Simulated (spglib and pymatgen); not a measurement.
An unreduced description of a crystal follows.

```cif
data_P6Pm2
_chemical_formula_sum 'P6 Pm2'
_space_group_name_H-M_alt 'P 1'
_space_group_IT_number 1
_cell_length_a 5.61319
_cell_length_b 7.92847
_cell_length_c 5.61319
_cell_angle_alpha 110.838
_cell_angle_beta 41.303
_cell_angle_gamma 100.347
loop_
_space_group_symop_operation_xyz
  'x, y, z'
loop_
_atom_site_label
_atom_site_type_symbol
_atom_site_fract_x
_atom_site_fract_y
_atom_site_fract_z
_atom_site_occupancy
P1 P 0.90265 0.69014 0.21124 1
P2 P 0.15265 0.81514 0.58624 1
P3 P 0.15265 0.31514 0.08624 1
P4 P 0.65265 0.06514 0.33624 1
P5 P 0.65265 0.56514 0.83624 1
P6 P 0.90265 0.19014 0.71124 1
Pm1 Pm 0.40265 0.44014 0.46124 1
Pm2 Pm 0.40265 0.94014 0.96124 1
```

Q: Reduce this cell to its standard setting and name the space group.

A: Tetragonal, point group 4/mmm, Pearson symbol tI8; the primitive cell holds 4 atoms. Sites, in one of the equivalent choices of origin:

Space group I4/mmm (No. 139); a = b = 3.9594 Å, c = 9.7303 Å, α = β = γ = 90.00°

```json
[
 {"atom": "Pm", "site": "2a", "symmetry": "4/mmm", "x": "0.0000", "y": "0.0000", "z": "0.0000"},
 {"atom": "P", "site": "4d", "symmetry": "-4m2", "x": "0.0000", "y": "0.5000", "z": "0.2500"},
 {"atom": "P", "site": "2b", "symmetry": "4/mmm", "x": "0.0000", "y": "0.0000", "z": "0.5000"}
]
```

The structure is the DFT-relaxed one (GGA, GGA+U or r2SCAN) of Materials Project entry mp-1186622. (spglib and pymatgen; tolerance 0.01 Å.)
